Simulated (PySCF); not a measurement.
Gas-phase reaction: GeH₄ + F = GeH₃F + H

Method: PySCF energies (xtb for GFN2) plus ideal-gas RRHO corrections (1 bar). † marks an energy on the PBE0/def2-TZVP geometry and frequencies; other levels use their own. CCSD(T) freezes the core. Open shells (unrestricted): F (multiplicity 2), H (multiplicity 2); the rest are closed-shell singlets. GFN2 has no spin-polarisation term. Spin-orbit splitting is ignored; it lowers the true energy and changes the entropy of F. B3LYP is the form with VWN-RPA correlation. Ge: all electrons, no relativistic terms. CCSD(T) isn't extrapolated to the basis-set limit.

| level | ΔH°(298 K), kJ |
|---|---|
| B3LYP/def2-TZVP† | … |
| CCSD(T)/def2-SVP† | … |
| GFN2-xTB | … |
| M06-2X/def2-TZVP† | … |
| PBE/def2-TZVP† | -193 |
| PBE0/def2-QZVP† | -171 |
| PBE0/def2-SVP† | -164 |
| PBE0/def2-TZVP | -169 |
| r2SCAN/def2-TZVP† | -174 |
| ωB97M-V/def2-TZVP† | -172 |

Task: Fill in the missing entries.

Result: 
- B3LYP/def2-TZVP†, ΔH°(298 K), kJ: -164
- CCSD(T)/def2-SVP†, ΔH°(298 K), kJ: -147
- GFN2-xTB, ΔH°(298 K), kJ: -143
- M06-2X/def2-TZVP†, ΔH°(298 K), kJ: -194
